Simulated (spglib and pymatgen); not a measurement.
**HoAl$_{3}$ in R-3m**

Space group R-3m, hexagonal axes (No. 166); a = b = 6.051 Å, c = 35.664 Å, α = β = 90.00°, γ = 120.00°

```json
[
 {"atom": "Ho", "site": "6c", "symmetry": "3m", "x": "0.0000", "y": "0.0000", "z": "0.4000"},
 {"atom": "Ho", "site": "6c", "symmetry": "3m", "x": "0.0000", "y": "0.0000", "z": "0.1311"},
 {"atom": "Ho", "site": "3a", "symmetry": "-3m", "x": "0.0000", "y": "0.0000", "z": "0.0000"},
 {"atom": "Al", "site": "18h", "symmetry": ".m", "x": "0.3676", "y": "0.1838", "z": "0.0662"},
 {"atom": "Al", "site": "9e", "symmetry": ".2/m", "x": "0.0000", "y": "0.5000", "z": "0.0000"},
 {"atom": "Al", "site": "18h", "symmetry": ".m", "x": "0.5025", "y": "0.0050", "z": "0.1335"}
]
```

Question: How many optical modes are there at Γ, of which symmetry, and which show in IR and Raman spectra?

Answer: Point group -3m, 20 atoms in the primitive cell, 60 modes. Γ = 6A1g + 2A2g + 8Eg + 3A1u + 9A2u + 12Eu. Acoustic: A2u + Eu. IR active: 8A2u + 11Eu. Raman active: 6A1g + 8Eg. Silent: 2A2g + 3A1u. (Labels as in phonopy's character tables, standard setting.)

Question: Can this crystal be polar, piezoelectric or chiral, and how many independent tensor components has it?

Answer: 
```
Item                                                                                                  Result
------------------------  ----------------------------------------------------------------------------------
Point group                                                                                              -3m
Centre of inversion                                                                                      yes
Chiral (Sohncke) group                                                                                    no
Spontaneous polarisation                                                                           forbidden
Dielectric tensor                                                      2 independent; non-zero ε11, ε22, ε33
Piezoelectric tensor                                                                                all zero
Elastic tensor            6 independent; non-zero C11, C12, C13, C14, C22, C23, C24, C33, C44, C55, C56, C66
```

(Cartesian frame: a along x, b in the xy plane; Voigt indices.)

Structure: Materials Project mp-898, relaxed with DFT. (spglib and pymatgen; tolerance 0.01 Å.)
